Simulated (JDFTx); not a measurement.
An input for a modified build of JDFTx (Co(111), CANDLE, water, 1 M KF; bohr, hartree) and the course of its log:

```
lattice \
  4.6946188891 2.3473094351 0.0000000000 \
  0.0000000000 4.0656592077 0.0000000000 \
  0.0000000000 0.0000000000 41.7629473542
coords-type Lattice
ion Co 0.0000000000 0.0000000000 -0.1376749190 0
ion Co 0.3333333333 0.3333333333 -0.0458916400 0
ion Co 0.6666666667 0.6666666667 0.0458916400 0
ion Co 0.0000000000 0.0000000000 0.1376749190 0
ion-species pseudo/co_pbe_v1.2.upf
elec-cutoff 20 130
elec-ex-corr gga-PBE
coulomb-interaction Slab 001
coulomb-truncation-embed 0 0 0
kpoint-folding 12 12 1
elec-smearing Fermi 0.004
elec-n-bands 48
spintype z-spin
elec-initial-magnetization 6.8 no
initial-magnetic-moments Co 1.7 1.7 1.7 1.7
electronic-scf nIterations 100 energyDiffThreshold 1e-08 mixFraction 0.3
fluid LinearPCM
pcm-variant CANDLE
fluid-solvent H2O
fluid-cation K+ 1
fluid-anion F- 1
fluid-minimize nIterations 400 knormThreshold 1e-11
wavefunction read vac.wfns
elec-initial-eigenvals vac.eigenvals
dump-name f0.$VAR
dump End State Ecomponents EigStats BandEigs Forces ElecDensity IonicPositions Fillings Kpoints Dtot FluidDebug BoundCharge FluidDensity
```

```
[one cycle in 5 is shown, and the last three; fluid-solver lines are left out]
	FillingsUpdate:  mu: -0.177109479  nElectrons: 68.000000  magneticMoment: [ Abs: 7.64869  Tot: +6.91830 ]
SCF: Cycle:  0   F: -594.750718107972034   dF: +2.397e-05   |Residual|: 1.985e-03   |deigs|: 1.293e-04
	FillingsUpdate:  mu: -0.175281023  nElectrons: 68.000000  magneticMoment: [ Abs: 7.64529  Tot: +6.91757 ]
SCF: Cycle:  5   F: -594.750758471032896   dF: -1.426e-06   |Residual|: 3.331e-04   |deigs|: 4.171e-04
	FillingsUpdate:  mu: -0.174329143  nElectrons: 68.000000  magneticMoment: [ Abs: 7.64652  Tot: +6.91716 ]
SCF: Cycle: 10   F: -594.750758799903906   dF: +5.836e-07   |Residual|: 3.641e-04   |deigs|: 1.712e-04
	FillingsUpdate:  mu: -0.174257208  nElectrons: 68.000000  magneticMoment: [ Abs: 7.64672  Tot: +6.91720 ]
SCF: Cycle: 15   F: -594.750759358369237   dF: +4.766e-08   |Residual|: 1.543e-04   |deigs|: 2.147e-04
	FillingsUpdate:  mu: -0.174249710  nElectrons: 68.000000  magneticMoment: [ Abs: 7.64668  Tot: +6.91733 ]
SCF: Cycle: 20   F: -594.750759404325663   dF: +9.756e-08   |Residual|: 1.368e-04   |deigs|: 1.005e-04
	FillingsUpdate:  mu: -0.174223980  nElectrons: 68.000000  magneticMoment: [ Abs: 7.64667  Tot: +6.91735 ]
SCF: Cycle: 25   F: -594.750759500419576   dF: +2.886e-09   |Residual|: 5.799e-05   |deigs|: 3.323e-05
	FillingsUpdate:  mu: -0.174206716  nElectrons: 68.000000  magneticMoment: [ Abs: 7.64666  Tot: +6.91735 ]
SCF: Cycle: 30   F: -594.750759521514624   dF: -3.916e-08   |Residual|: 8.096e-06   |deigs|: 1.775e-05
	FillingsUpdate:  mu: -0.174206706  nElectrons: 68.000000  magneticMoment: [ Abs: 7.64666  Tot: +6.91734 ]
SCF: Cycle: 35   F: -594.750759521524969   dF: +1.194e-11   |Residual|: 7.733e-06   |deigs|: 5.972e-07
	FillingsUpdate:  mu: -0.174215004  nElectrons: 68.000000  magneticMoment: [ Abs: 7.64668  Tot: +6.91735 ]
SCF: Cycle: 40   F: -594.750759496298315   dF: +2.494e-08   |Residual|: 1.072e-04   |deigs|: 1.082e-05
	FillingsUpdate:  mu: -0.174220471  nElectrons: 68.000000  magneticMoment: [ Abs: 7.64666  Tot: +6.91734 ]
SCF: Cycle: 45   F: -594.750759515102573   dF: -1.861e-08   |Residual|: 4.605e-05   |deigs|: 2.413e-05
	FillingsUpdate:  mu: -0.174216287  nElectrons: 68.000000  magneticMoment: [ Abs: 7.64666  Tot: +6.91734 ]
SCF: Cycle: 50   F: -594.750759518957352   dF: -3.053e-08   |Residual|: 3.312e-05   |deigs|: 2.217e-05
	FillingsUpdate:  mu: -0.174203451  nElectrons: 68.000000  magneticMoment: [ Abs: 7.64666  Tot: +6.91734 ]
SCF: Cycle: 55   F: -594.750759478305554   dF: +3.960e-08   |Residual|: 9.713e-05   |deigs|: 1.590e-05
	FillingsUpdate:  mu: -0.174195594  nElectrons: 68.000000  magneticMoment: [ Abs: 7.64666  Tot: +6.91734 ]
SCF: Cycle: 60   F: -594.750759423629461   dF: +9.376e-08   |Residual|: 1.575e-04   |deigs|: 2.543e-05
	FillingsUpdate:  mu: -0.174209301  nElectrons: 68.000000  magneticMoment: [ Abs: 7.64666  Tot: +6.91734 ]
SCF: Cycle: 65   F: -594.750759504104167   dF: +1.699e-08   |Residual|: 6.863e-05   |deigs|: 2.057e-05
	FillingsUpdate:  mu: -0.174225209  nElectrons: 68.000000  magneticMoment: [ Abs: 7.64666  Tot: +6.91734 ]
SCF: Cycle: 70   F: -594.750759505755013   dF: +7.313e-09   |Residual|: 3.478e-05   |deigs|: 1.713e-05
	FillingsUpdate:  mu: -0.174208175  nElectrons: 68.000000  magneticMoment: [ Abs: 7.64666  Tot: +6.91734 ]
SCF: Cycle: 75   F: -594.750759514642482   dF: -6.089e-08   |Residual|: 4.227e-05   |deigs|: 2.394e-05
	FillingsUpdate:  mu: -0.174198036  nElectrons: 68.000000  magneticMoment: [ Abs: 7.64666  Tot: +6.91734 ]
SCF: Cycle: 80   F: -594.750759402971653   dF: +1.168e-07   |Residual|: 1.717e-04   |deigs|: 2.213e-05
	FillingsUpdate:  mu: -0.174225071  nElectrons: 68.000000  magneticMoment: [ Abs: 7.64666  Tot: +6.91734 ]
SCF: Cycle: 85   F: -594.750759508289093   dF: +6.019e-09   |Residual|: 3.138e-05   |deigs|: 1.376e-05
	FillingsUpdate:  mu: -0.174209670  nElectrons: 68.000000  magneticMoment: [ Abs: 7.64666  Tot: +6.91734 ]
SCF: Cycle: 90   F: -594.750759519022722   dF: -4.590e-08   |Residual|: 2.328e-05   |deigs|: 2.222e-05
	FillingsUpdate:  mu: -0.174220920  nElectrons: 68.000000  magneticMoment: [ Abs: 7.64666  Tot: +6.91734 ]
SCF: Cycle: 95   F: -594.750759520822385   dF: -2.157e-08   |Residual|: 1.865e-05   |deigs|: 8.862e-06
	FillingsUpdate:  mu: -0.174199042  nElectrons: 68.000000  magneticMoment: [ Abs: 7.64666  Tot: +6.91734 ]
SCF: Cycle: 97   F: -594.750759440028332   dF: +7.898e-08   |Residual|: 1.342e-04   |deigs|: 1.362e-05
	FillingsUpdate:  mu: -0.174211182  nElectrons: 68.000000  magneticMoment: [ Abs: 7.64666  Tot: +6.91734 ]
SCF: Cycle: 98   F: -594.750759516846301   dF: -7.682e-08   |Residual|: 3.223e-05   |deigs|: 1.209e-05
	FillingsUpdate:  mu: -0.174223597  nElectrons: 68.000000  magneticMoment: [ Abs: 7.64666  Tot: +6.91734 ]
SCF: Cycle: 99   F: -594.750759512338504   dF: +4.508e-09   |Residual|: 2.547e-05   |deigs|: 1.233e-05
SCF: None of the convergence criteria satisfied after 100 iterations.
IonicMinimize: Iter:   0  F: -594.750759512338504  |grad|_K:  0.000e+00
IonicMinimize: Converged (|grad|_K<1.000000e-04).
```

This run gave no converged result. The loop ran out of cycles short of its threshold. It has stalled and not diverged: the last ten energies span 8e-08 Ha, so the total is near its end, but levels, forces and charges aren't shown converged.
